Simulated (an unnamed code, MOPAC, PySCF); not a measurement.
Constitutional and geometric isomers with formula C2H2Cl2. Isolated molecules, 0 K electronic values unless said otherwise. Strings in code marks are SMILES.

Quantity: vertical ionisation energy (energy after one electron is removed minus that of the parent at the parent's geometry), in eV. The restricted reference of `Cl/C=C/Cl` and `Cl/C=C\Cl` is unstable towards unrestricted orbitals.

Level 1: frozen-core CCSD(T)/cc-pVTZ // r2SCAN-D4/def2-TZVP (unnamed code)
Level 2: PBE-D3(BJ)/def2-TZVP // r2SCAN-D4/def2-TZVP (PySCF)
Level 3: SVWN5/6-31G* // r2SCAN-D4/def2-TZVP (PySCF)
Level 4: minus the HOMO energy of PM3 // r2SCAN-D4/def2-TZVP (MOPAC)

```json
[
 {"species": "`Cl/C=C/Cl`", "level 1": "9.72", "level 2": "9.31", "level 3": "9.43", "level 4": "9.69"},
 {"species": "`Cl/C=C\\Cl`", "level 1": "9.74", "level 2": "9.36", "level 3": "9.47", "level 4": "9.62"}
]
```
